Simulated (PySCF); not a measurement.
Gas-phase reaction: 4 GaCl + 2 ClO ⇌ 2 Ga₂O + 3 Cl₂

Method: PySCF energies (xtb for GFN2) plus ideal-gas RRHO corrections (1 bar). † marks an energy on the PBE0/def2-TZVP geometry and frequencies; other levels use their own. Open shells (unrestricted): ClO (multiplicity 2, electronic degeneracy 4); the rest are closed-shell singlets. GFN2 has no spin-polarisation term. Spin-orbit splitting is ignored; it lowers the true energy and changes the entropy of ClO. Ga: all electrons, no relativistic terms. The harmonic model lacks anharmonicity and excited electronic states, which grow with temperature; levels with a mode under 35 cm⁻¹ are left out. Soft modes under 120 cm⁻¹ make the harmonic entropy rough for Ga₂O.

```tsv
level	ΔE electronic, kJ	ΔH°(298 K), kJ	ΔS°(298 K), J/K	ΔG°(1600 K), kJ
BLYP/def2-TZVP†	-68	-62	-171	198
GFN2-xTB	-364	-360	-186	-80
PBE/def2-SVP	-78	-74	-163	171
PBE0/def2-QZVP†	-72	-67	-171	194
PBE0/def2-TZVP	-67	-61	-171	200
```
ΔH° is lowest at GFN2-xTB and highest at PBE0/def2-TZVP. No reference value is set beside these.
